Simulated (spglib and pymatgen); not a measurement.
Total pair distribution g(r) of the ideal crystal, all pairs weighted alike, broadened by a Gaussian of σ = 0.08 Å:

```
r (Å) | g(r)
      1.0 |  0.00
      1.1 |  0.01
      1.2 | #### 0.28
      1.3 | ###################### 1.52
      1.4 | ############################## 2.08
      1.5 | ########### 0.78
      1.6 | # 0.08
      1.7 |  0.02
      1.8 | #### 0.27
      1.9 | #################### 1.37
      2.0 | ############################## 2.08
      2.1 | ################# 1.21
      2.2 | ##### 0.38
      2.3 | ######## 0.56
      2.4 | ################# 1.18
      2.5 | ################ 1.09
      2.6 | ######### 0.66
      2.7 | ######## 0.58
      2.8 | ############ 0.83
      2.9 | ############ 0.83
      3.0 | ########### 0.76
      3.1 | ############# 0.91
      3.2 | ############## 0.94
      3.3 | ################## 1.22
      3.4 | ###################### 1.50
      3.5 | ################## 1.26
      3.6 | ############### 1.02
      3.7 | ################ 1.14
      3.8 | ################## 1.24
      3.9 | ################# 1.19
      4.0 | ################## 1.23
      4.1 | ################# 1.19
      4.2 | ################ 1.08
      4.3 | ############### 1.06
      4.4 | ############### 1.01
      4.5 | ########### 0.73
      4.6 | ########## 0.69
      4.7 | ############## 0.96
      4.8 | ############### 1.03
      4.9 | ############## 0.94
      5.0 | ############## 0.99
      5.1 | ################ 1.11
      5.2 | ############### 1.05
      5.3 | ############## 0.95
      5.4 | ############# 0.91
      5.5 | ############# 0.90
      5.6 | ############## 0.94
      5.7 | ############# 0.91
      5.8 | ############ 0.85
      5.9 | ############ 0.83
      6.0 | ############ 0.85
```

Q: To which candidate does the pair distribution belong?
A) LiVCuO4, Imma (No. 74), a = 5.7516 Å, b = 6.2088 Å, c = 8.7192 Å, α = β = γ = 90.00°
B) Li2CuP2O7, C2/c (No. 15), a = 15.5015 Å, b = 5.0106 Å, c = 8.7835 Å, α = γ = 90.00°, β = 115.60°
C) SrCu2(BO3)2, I4cm (No. 108), a = b = 9.1003 Å, c = 6.8381 Å, α = β = γ = 90.00°
D) Li6Cu(B2O5)2, P-1 (No. 2), a = 3.3653 Å, b = 6.7680 Å, c = 9.3662 Å, α = 78.80°, β = 89.60°, γ = 86.22°

A: D, Li6Cu(B2O5)2, P-1 (No. 2), a = 3.3653 Å, b = 6.7680 Å, c = 9.3662 Å, α = 78.80°, β = 89.60°, γ = 86.22°

Other candidates: Li2CuP2O7, DFT-relaxed, Materials Project mp-6412; LiVCuO4, DFT-relaxed, Materials Project mp-1105144; SrCu2(BO3)2, DFT-relaxed, Materials Project mp-1191148.

Structure: Materials Project mp-1191302, relaxed with DFT. Analysis: spglib and pymatgen, 0.01 Å.
